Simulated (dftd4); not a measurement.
H2I2Si, charge +1, doublet, at the geometry of the source list (a state made from the parent by changing its charge; the spin is typed, not shown lowest); D4 for b97d in dftd4.

Here is a job for dftd4.
```
$ dftd4 mol.xyz --func b97d --charge 1 --json dftd4.json --noedisp

# file mol.xyz
5

Si    -0.00390000    -0.26580000     0.00550000
I      2.01550000     1.13410000     0.00510000
I     -1.98110000     1.19200000    -0.05340000
H     -0.03290000    -1.00430000     1.25140000
H      0.00240000    -1.05600000    -1.20860000
```

Q: Predict the main parts of the log of this dftd4 run.

A: 
```
                    ____  _____ _____     ____  _  _
      -------------|  _ \|  ___|_   _|---|  _ \| || |------------
     |             | | | | |_    | | ___ | | | | || |_           |
     |             | |_| |  _|   | ||___|| |_| |__   _|          |
     |             |____/|_|     |_|     |____/   |_|            |
     |             ===================================           |
     |            E. Caldeweyher, S. Ehlert & S. Grimme          |
     |          Mulliken Center for Theoretical Chemistry        |
     |                    University of Bonn                     |
      -----------------------------------------------------------

Rational (Becke-Johnson) damping: b97d-D4-ATM
---------------------
  s6         1.0000
  s8         1.6946
  s9         1.0000
  a1         0.2890
  a2         4.1341
 alp        16.0000
--------------------

Dispersion energy:      -2.8120671480461E-02 Eh

[Info] JSON dump of results written to 'dftd4.json'
```
